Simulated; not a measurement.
# How many bands does the GW gap of CF (chair monolayer) need?

How do accuracy and time trade against each other in G0W0 on CF (chair monolayer)?

Program: an electronic-structure code. Level of theory: G0W0 on PBE, plane waves, PAW; PAW set soft_1. Results are calculated unless marked as measured.

## Step 1: The structure

The cell holds 4 atoms: 2 C and 2 F. Its edges and angles: a = 2.599 Å, b = 2.599 Å, c = 29.700 Å, α = 90.0°, β = 90.0°, γ = 120.0°. Vacuum lies along c.

Structure file:

```cif
data_structure
_symmetry_space_group_name_H-M 'P 1'
_symmetry_Int_Tables_number 1
_cell_length_a 2.5987
_cell_length_b 2.5987
_cell_length_c 29.7000
_cell_angle_alpha 90.000
_cell_angle_beta 90.000
_cell_angle_gamma 120.000
_cell_volume 173.70
loop_
_atom_site_label
_atom_site_type_symbol
_atom_site_fract_x
_atom_site_fract_y
_atom_site_fract_z
_atom_site_occupancy
C1 C 0.33333 0.66667 0.50828 1
C2 C 0.66667 0.33333 0.49172 1
F3 F 0.33333 0.66667 0.55449 1
F4 F 0.66667 0.33333 0.44551 1
```

The structure was relaxed with PBE-D3(BJ). The runs that relaxed it are not among those shown. The Coulomb interaction is cut off across the vacuum.

## Step 2: 64 empty bands, screening to 30 eV

G0W0 replaces the xc potential by the self-energy, built once from these orbitals. Only a window of levels is corrected, while the sums run over the empty bands that the input names. This step takes PAW set soft_1 files.

Contents of input.yaml:

```yaml
crystal:
  lattice:
    - [2.5986975847, 0.0, 0.0]
    - [-1.2993487923, 2.2505381251, 0.0]
    - [0.0, 0.0, 29.7]
  atoms:
    - { symbol: C, position: [0.3333333333, 0.6666666667, 0.5082782397] }
    - { symbol: C, position: [0.6666666667, 0.3333333333, 0.4917217603] }
    - { symbol: F, position: [0.3333333333, 0.6666666667, 0.554490504] }
    - { symbol: F, position: [0.6666666667, 0.3333333333, 0.445509496] }
  periodic: [true, true, false]
kpoints:
  mp_grid: { grid: [6, 6, 1] }
hamiltonian:
  xc: pbe
  pseudopotentials: { kind: paw, paw: { folder: soft_1 } }
scf:
  occupations: { method: fixed }
gw:
  n_empty_bands: 64
  ecut_chi: 30
  qp_bands: [v2, c2]
  qp_kpoints: band_edges
  screening: { model: contour_deformation }
```

On the command line:

```
$ dft run input.yaml --threads 8 --pin off --max-ram 17510MiB --backend cpu --events-out ev --progress --plain --runs-dir out
```

Numbers of over 12 decimals in the logs are rounded to 6 here.

Output:

```text
Engine: dft, aarch64-unknown-linux-gnu
Pseudopotentials: kind: paw
Pseudopotential: C, paw, valence charge 4, recommended cutoff 420 eV (normal), soft_1/C.paw
Pseudopotential: F, paw, valence charge 7, recommended cutoff 420 eV (normal), soft_1/F.paw
Functional definition: PBE
  parameter kappa = 0.804
  parameter beta = 0.066725
  exchange = pbe_x(kappa = kappa, mu = beta*pi^2/3)
  correlation = pbe_c(beta = beta)
Crystal: 4 atoms, lattice volume = 173.699 Å³
Basis set: ecut = 420 eV, 3501 PW (Γ)
Bands: 15, of which v1, the nominal top of the filled ones, is band 11 counted from 1 (10 counted from 0)
Symmetry: 12 space group operations
Space group: P-3m1 (ITA 164), of the structure as read, at distance tolerance 5.6e-5 Å
k-points: 7 of 36
Non-local potential: C, projectors of the file, l = 0: 2, l = 1: 2, l = 2: 1
Non-local potential: F, projectors of the file, l = 0: 2, l = 1: 2, l = 2: 1
PAW form: soft (Blöchl's): semilocal exchange-correlation on the pseudo side does not see the compensation charge
PAW one-centre angular grid: C, 110 points (default); XC on 64 Gauss nodes
PAW one-centre angular grid: F, 110 points (default); XC on 64 Gauss nodes
Initial density: superposition of atomic densities (neutral atoms: chi_scale 0, normalization atom)
Initial wavefunctions: pseudopotential atomic-orbital guess
Functional: x = pbe(κ = 0.804, μ = 0.219515), c = pbe(β = 0.066725)
SCF iter   1: F=—  HF=-2117.071113 eV  |F-HF|=—  |Δ(HF+E_count)|=         —  Δρ=5.71e-2  dr2=2.58e0  ethr=3.10e-3  ⟨swp⟩=6.1  Hψ=633  notcnv=0  defer=12
preconditioner: auto → Resta (q_TF=auto, 1.933 Å⁻¹)  ε∞=1.5  [insulator: Δε(μ)=3.716 eV  Ē_g=18.758 eV  n_scr=18 (ndim 8)  ℏωp=13.2 eV  f_vac=0.794  ε∞_Penn≈1.5  vacuum switching on, ρ_ref=2.6e-2 e/Å³]
SCF iter   2: F=—  HF=-2116.415214 eV  |F-HF|=—  |Δ(HF+E_count)|=   6.56e-1  Δρ=2.68e-2  dr2=4.79e-1  ethr=3.10e-3  ⟨swp⟩=3.0  Hψ=284  notcnv=0  defer=11
SCF iter   3: F=—  HF=-2116.331457 eV  |F-HF|=—  |Δ(HF+E_count)|=   8.38e-2  Δρ=1.11e-2  dr2=1.20e-1  ethr=2.18e-3  ⟨swp⟩=3.6  Hψ=276  notcnv=0  defer=11
SCF iter   4: F=—  HF=-2116.312542 eV  |F-HF|=—  |Δ(HF+E_count)|=   1.89e-2  Δρ=1.48e-3  dr2=1.39e-3  ethr=5.45e-4  ⟨swp⟩=3.4  Hψ=253  notcnv=0  defer=13
SCF iter   5: F=—  HF=-2116.312919 eV  |F-HF|=—  |Δ(HF+E_count)|=   3.78e-4  Δρ=1.92e-4  dr2=2.38e-5  ethr=6.31e-6  ⟨swp⟩=3.7  Hψ=278  notcnv=0  defer=14
SCF iter   6: F=—  HF=-2116.312934 eV  |F-HF|=—  |Δ(HF+E_count)|=   1.46e-5  Δρ=4.40e-5  dr2=1.17e-6  ethr=1.08e-7  ⟨swp⟩=3.1  Hψ=239  notcnv=0  defer=14
SCF iter   7: F=-2116.312936 eV  HF=-2116.312936 eV  |F-HF|=3.92e-9  |Δ(HF+E_count)|=   2.34e-6  Δρ=6.84e-6  dr2=2.75e-8  ethr=4.55e-10  ⟨swp⟩=12.7  Hψ=655  notcnv=0
SCF 1 converged in 7 iterations: F = -2116.312936 eV  dr2 = 2.75e-8
  greatest PAW one-centre occupation: 0.933 electrons in one spin orbital (limit 2), on the F atom at site 3 (counted from 0), in its partial waves of l = 0
NSCF: frozen V_eff on 7 k-points
G₀W₀ screening: q 1/7
[... further progress lines ...]
SCF converged after 7 iterations
Free energy (F): -2116.312936 eV
Harris-Foulkes:  -2116.312936 eV  (|F-HF|=3.92e-9)
Internal energy: -2116.312936 eV  (E = F + TS)
E sigma→0 (E₀):  -2116.312936 eV
Fermi energy:    -7.707111 eV
--- Per-component energies (eV) ---
  E_band       = -382.238944
  E_kinetic    = 569.014702
  E_local      = -45175.411217  (includes V_loc(G=0)·N_el)
  E_nonlocal   = 219.997021
  E_hartree    = 22237.920814
  E_xc         = -246.572964
  E_vxc        = -311.638761  (∫ρ·V_xc dr)
  E_paw        = -608.972742  (= ΣΔE_a)
  E_vpaw       = -160.055606  (= ΣTr[D̂ρ^β])
  E_aug_tail   = 0.001447  (compensation charges beyond the density's cutoff)
  E_ewald      = 20887.710003
  E_smearing   = -0.000000  (= −TS)
  E_closure    = 0.000000  (closes the sum)
  Σ components = -2116.312936   (vs F -2116.312936, Δ=0.00e0)
--- Band table (eV; the first three rows and the last of 7) ---
  k-point 0: bands = [... 7 lower, -10.8002, -10.8002, -7.7071, -7.7071, -4.5089, -0.3087, -0.3087, -0.2999]
  k-point 1: bands = [... 7 lower, -11.2467, -10.9037, -9.1421, -8.2365, -3.4523, -0.1689 (-0.1689°), 0.5011, 0.7311]
  k-point 2: bands = [... 7 lower, -11.9867, -11.1428, -11.0367, -8.8948, -2.5290, 0.4441, 2.1104, 3.0693]
  k-point 6: bands = [... 7 lower, -12.7338, -11.3669, -11.3669, -10.7024, 1.2174, 1.2174, 3.2688, 4.7885]
  ° read free of the cell's end (the report's vacuum.weakly_bound_levels)
--- G₀W₀: contour deformation, 5 samples at zero and on the imaginary axis and 2 off it, 36 q-points, 64 empty bands' worth ---
  eigenvalues of the whole cell's RPA ε∞ on this k-mesh (on a slab, of 1 + 4πα/V) = 1.1148, 1.4257, 1.4257; static W/v taken at q = 0 is 0.784189
  gw.qp_kpoints: band_edges: 5 of 7 stored k-points solved, in 1 pass; an edge of the gap read off the rows below is read off those points alone
    valence top: of the k-points left out ik 4 came nearest to being solved in a further pass, in band 11 (counted from 1, as in the quasiparticle table): it holds the edge there only if its correction is more favourable than any solved in that band by at least 1.517 eV; those differ by 1.379 eV
    conduction bottom: of the k-points left out ik 4 came nearest to being solved in a further pass, in band 12 (counted from 1, as in the quasiparticle table): it holds the edge there only if its correction is more favourable than any solved in that band by at least 2.457 eV; those differ by 1.050 eV
  `?` marks the rows in doubt; gw_qp.tsv's column doubts and the gw_qp event give each row's grounds
    ik  band        ε_KS         Σx   Σc(E_QP)       V_xc       Z   E_QP_lin       E_QP  E_QP is
     0    10     -7.7071   -25.6740     3.0828   -21.1414  0.8489    -9.1758    -9.1569  root
     0    11     -7.7071   -25.6740     3.0828   -21.1414  0.8489    -9.1758    -9.1569  root
     0    12     -4.5089   -11.0263    -3.1649   -16.6712  0.8611    -1.9641    -2.0288  root
     0    13     -0.3087   -10.2870    -3.6037   -16.8990  0.8488     2.8867     2.6996  root ?
     1    10     -9.1421   -27.9088     3.7635   -21.9846  0.8385   -11.3619   -11.3029  root
     1    11     -8.2365   -26.9772     3.4016   -21.7769  0.8450   -10.0682   -10.0352  root
     1    12     -3.4523   -11.3719    -3.2889   -17.2870  0.8571    -0.7361    -0.8261  root
     1    13     -0.1689    -8.7722    -3.2774   -14.6936  0.8598     2.5632     2.4751  root
     2    10    -11.0367   -29.4110     4.6201   -22.0145  0.8229   -13.9643   -13.8130  root ?
     2    11     -8.8948   -28.6171     3.8543   -22.5399  0.8397   -11.1798   -11.1176  root
     2    12     -2.5290   -10.2855    -3.4931   -16.4263  0.8543     0.2135     0.1187  root
     2    13      0.4441   -11.4309    -3.9814   -18.2938  0.8450     3.4813     3.3256  root ?
     3    10    -11.2662   -32.5530     5.1001   -24.0925  0.8169   -14.7012   -14.6267  root ?
     3    11     -9.1338   -29.1138     4.0107   -22.7462  0.8378   -11.5650   -11.4906  root
     3    12     -2.2556    -8.8404    -3.5785   -14.9667  0.8557     0.3748     0.2921  root
     3    13      1.0468   -12.7294    -4.2105   -20.2733  0.8356     4.4251     4.3802  root ?
     6    10    -11.3669   -30.6698     4.8652   -22.8755  0.8207   -14.4903   -14.2961  root ?
     6    11    -10.7024   -29.6880     4.6163   -22.2427  0.8251   -13.6918   -13.5314  root ?
     6    12      1.2174   -11.9109    -4.3833   -19.8245  0.8300     4.8050     4.7478  root
     6    13      1.2174   -11.9109    -4.3833   -19.8245  0.8300     4.8050     4.7478  root
```

It took 2.9 s on 8 threads of Arm Neoverse V1, shared host; peak memory 0.5 GiB.

In the SCF lines HF is the Harris–Foulkes energy and dr2 the Hartree energy of the density residual, in eV; the loop may stop once dr2 is under the threshold and the program's other checks hold. Hψ counts applications of the Hamiltonian.

Numbers from this step:

| Item | Value |
| --- | --- |
| bands summed | 75 |
| plane waves in the screening matrix | 45 |
| q-points in the mesh | 36 |
| G0W0 gap on the mesh | 7.128 eV |
| k of the valence top | 0, 0, 0 |
| k of the conduction bottom | 0, 0, 0 |
| starting gap on the mesh | 3.198 eV |
| Z at the valence top | 0.8489 |
| Z at the conduction bottom | 0.8611 |
| least direct G0W0 gap on the computed points | 7.128 eV |

The gap on the mesh goes from 3.20 eV to 7.13 eV, a correction of +3.93 eV. Between the two edge states, bare exchange in place of the xc potential would open the gap by 10.18 eV, and correlation takes back 6.25 eV.

## Step 3: 160 empty bands, screening to 55 eV

Another rung: the empty bands reach about as high as the screening cutoff, so the two stay in balance.

Edit input.yaml of step 2 so:

```diff
@@ -18,5 +18,6 @@
   occupations: { method: fixed }
+  convergence: { dr2_threshold: 1.0e-10 }
 gw:
-  n_empty_bands: 64
-  ecut_chi: 30
+  n_empty_bands: 160
+  ecut_chi: 55.0
   qp_bands: [v2, c2]
```

Output:

```text
[...]
Crystal: 4 atoms, lattice volume = 173.699 Å³
Basis set: ecut = 420 eV, 3501 PW (Γ)
Bands: 15, of which v1, the nominal top of the filled ones, is band 11 counted from 1 (10 counted from 0)
[... 1 set-up line left out ...]
[...]
k-points: 7 of 36
[...]
SCF iter   1: F=—  HF=-2117.071113 eV  |F-HF|=—  |Δ(HF+E_count)|=         —  Δρ=5.71e-2  dr2=2.58e0  ethr=3.10e-3  ⟨swp⟩=6.1  Hψ=633  notcnv=0  defer=12
[...]
SCF iter   9: F=-2116.312936 eV  HF=-2116.312936 eV  |F-HF|=2.96e-11  |Δ(HF+E_count)|=  9.73e-11  Δρ=9.00e-8  dr2=8.08e-12  ethr=1.00e-12  ⟨swp⟩=12.1  Hψ=607  notcnv=0
SCF 1 converged in 9 iterations: F = -2116.312936 eV  dr2 = 8.08e-12
[...]
NSCF: frozen V_eff on 7 k-points
G₀W₀ screening: q 1/7
[... further progress lines ...]
SCF converged after 9 iterations
Free energy (F): -2116.312936 eV
[...]
Internal energy: -2116.312936 eV  (E = F + TS)
E sigma→0 (E₀):  -2116.312936 eV
Fermi energy:    -7.707469 eV
[...]
--- Band table (eV; the first three rows and the last of 7) ---
  k-point 0: bands = [... 7 lower, -10.8004, -10.8004, -7.7075, -7.7075, -4.5092, -0.3091, -0.3091, -0.3000]
  k-point 1: bands = [... 7 lower, -11.2470, -10.9040, -9.1425, -8.2369, -3.4526, -0.1692 (-0.1692°), 0.5011, 0.7310]
  k-point 2: bands = [... 7 lower, -11.9870, -11.1431, -11.0370, -8.8951, -2.5293, 0.4438, 2.1102, 3.0692]
  k-point 6: bands = [... 7 lower, -12.7341, -11.3672, -11.3672, -10.7027, 1.2171, 1.2171, 3.2686, 4.7881]
  ° read free of the cell's end (the report's vacuum.weakly_bound_levels)
[...]
0    10     -7.7075   -25.6742     3.2109   -21.1415  0.8336    -9.0445    -9.0292  root
     0    11     -7.7075   -25.6742     3.2109   -21.1415  0.8336    -9.0445    -9.0292  root
     0    12     -4.5092   -11.0264    -3.4231   -16.6714  0.8530    -2.2388    -2.2873  root
     0    13     -0.3091   -10.2870    -4.0016   -16.8991  0.8381     2.3934     2.3013  root
     1    10     -9.1425   -27.9090     4.0808   -21.9847  0.8226   -11.0252   -10.9859  root
     1    11     -8.2369   -26.9774     3.6375   -21.7770  0.8292    -9.8238    -9.7998  root
     1    12     -3.4526   -11.3719    -3.5559   -17.2871  0.8482    -1.0306    -1.0933  root
     1    13     -0.1692    -8.7730    -3.6450   -14.6949  0.8523     2.1657     2.1076  root
[...]
2    13      0.4438   -11.4311    -4.2869   -18.2940  0.8351     3.1162     3.0199  root
     3    10    -11.2665   -32.5531     5.8549   -24.0925  0.7989   -13.9962   -13.8721  root ?
     3    11     -9.1341   -29.1139     4.4019   -22.7463  0.8211   -11.1457   -11.0998  root
     3    12     -2.2560    -8.8405    -3.9568   -14.9667  0.8470    -0.0357    -0.0865  root
     3    13      1.0464   -12.7295    -4.6999   -20.2734  0.8246     4.0390     3.8904  root ?
     6    10    -11.3672   -30.6699     5.3365   -22.8755  0.8047   -13.9286   -13.8251  root ?
     6    11    -10.7027   -29.6881     5.0543   -22.2427  0.8092   -13.1842   -13.0938  root
     6    12      1.2171   -11.9109    -4.9729   -19.8245  0.8191     4.3460     4.1578  root ?
     6    13      1.2171   -11.9109    -4.9729   -19.8245  0.8191     4.3460     4.1578  root ?
```

Elapsed: 6.5 s, on 8 threads; peak memory 0.93 GiB; 44 s of CPU time.

This step gave:

```
bands summed                                 : 171
plane waves in the screening matrix          : 185
q-points in the mesh                         : 36
G0W0 gap on the mesh                         : 6.742 eV
k of the valence top                         : 0, 0, 0
k of the conduction bottom                   : 0, 0, 0
starting gap on the mesh                     : 3.198 eV
Z at the valence top                         : 0.8336
Z at the conduction bottom                   : 0.8530
least direct G0W0 gap on the computed points : 6.742 eV
```

Against the run with 6×6×1 mesh, 64 empty bands, screening to 30 eV, PAW set soft_1 files, the gap moves by −0.39 eV.

## Step 4: Side by side

Times are wall times on 8 threads of Arm Neoverse V1, shared host, good to a factor of about two.

```tsv
mesh	files	frequency	bands summed	cutoff (eV)	start (eV)	G0W0 (eV)	time	host memory (GiB)
6×6×1	PAW set soft_1	contour deformation	75	30	3.198	7.128	2.9 s	0.50
6×6×1	PAW set soft_1	contour deformation	171	55	3.198	6.742	6.5 s	0.93
```

The parts of the quasiparticle energy at the two band edges (eV; QP = start + Σx + Σc − Vxc):

```tsv
run	edge	start	Σx	Σc	Vxc	Z	QP
75 bands	valence top	-7.71	-25.67	3.08	-21.14	0.85	-9.16
75 bands	conduction bottom	-4.51	-11.03	-3.16	-16.67	0.86	-2.03
171 bands	valence top	-7.71	-25.67	3.21	-21.14	0.83	-9.03
171 bands	conduction bottom	-4.51	-11.03	-3.42	-16.67	0.85	-2.29
```

## Step 5: Results

* 75 bands, 30 eV: 7.128 eV
* 171 bands, 55 eV: 6.742 eV
* estimated limit in bands and cutoff: 6.44 eV
* mesh and start: 6×6×1, PBE

What this shows: A line in one over the bands through the two rungs gives 6.44 eV, −0.30 eV from the top rung; with two points alone it is an unchecked estimate. The rungs stand 0.69 eV (75 bands) and 0.30 eV (171 bands) from it. From 75 to 171 bands the gap moves by −0.39 eV while the time grows 2.2-fold. Σc changes by +0.13 eV at the valence top and −0.26 eV at the conduction bottom, so the conduction edge carries most of the change. The mesh in the plane is coarse for a sheet; gap and any exciton binding can still move on denser ones.

[Paths, hosts, dates, memory and timing lines, banners, echoed tables and standing remarks are left out of the program output.]

[Logs are printed without paths, hosts, clocks, repeated set-up lines and the standing remarks that a program may print on its own settings, such as how far it seeks lower states.]

[Runs of the session that timed out or met a known fault of the program may be left out.]

[Cells called generated may have been cut or substituted from an entry of the Crystallography Open Database or the Materials Project.]

[Hosts, paths, dates, database ids (printed as entryN), source tags and the programs' standing remarks are cut or masked in the printed files.]
